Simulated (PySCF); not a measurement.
ReO₂F, SMILES [O]=[Re](=[O])[F] (connectivity only; charge and spin as stated), neutral, multiplicity 3.

Geometry optimised at B3LYP-D3(BJ)/def2-TZVP. The multiplicity is an assumed one; other spin states were not compared. The def2 effective core potentials stand for the cores of Re; spin–orbit coupling is left out.

Level of theory: PySCF with B3LYP-D3(BJ)/def2-TZVP.

Frequencies are harmonic and unscaled.

```tsv
mode	ν (cm⁻¹)	IR (km/mol)	moving atoms (share of kinetic energy)
1	114	22.8	O 60 %, Re 21 %, F 19 %
2	169	10.5	F 51 %, O 39 %, Re 10 %
3	294	1.5	O 89 %
4	665	98.9	F 88 %, Re 11 %
5	965	269.1	O 88 %, Re 12 %
6	1036	39.9	O 96 %
```
